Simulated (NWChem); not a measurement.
Molecule: C₂H₃ClF₂Si; SMILES Cl/C=C\[SiH](F)F

```xyz
9

F     -0.6252    -2.5411     0.3063
Si     0.1163    -1.0882     0.2887
F      1.4364    -1.2488    -0.6534
C     -1.0934     0.1130    -0.4549
C     -0.9495     1.4512    -0.4427
Cl     0.4342     2.2552     0.2412
H      0.5668    -0.7637     1.6705
H     -2.0145    -0.2770    -0.9229
H     -1.6815     2.1615    -0.8608
```
Atoms are numbered in this order, from 1.

All runs: NWChem. Pople sets run with spherical d functions. All runs use the structure optimised with PBE-D3(BJ)/def2-SVP. Atomic charges in e: unrestrained fits to the electrostatic potential beside Mulliken populations; buried atoms are poorly determined by the fit.

For level B3LYP/def2-SVP:

```
Property      Result
------------  ------
Mulliken F1    -0.34
ESP Si2         1.02
Mulliken Si2    0.94
Mulliken F3    -0.33
Mulliken C4    -0.22
Mulliken C5     0.02
```

### Question
How do the values read with level Hartree-Fock/6-31G* instead?

### Answer
| Quantity | Result |
|---|---|
| Mulliken F1 | -0.54 |
| ESP Si2 | 1.21 |
| Mulliken Si2 | 1.47 |
| Mulliken F3 | -0.53 |
| Mulliken C4 | -0.48 |
| Mulliken C5 | -0.24 |
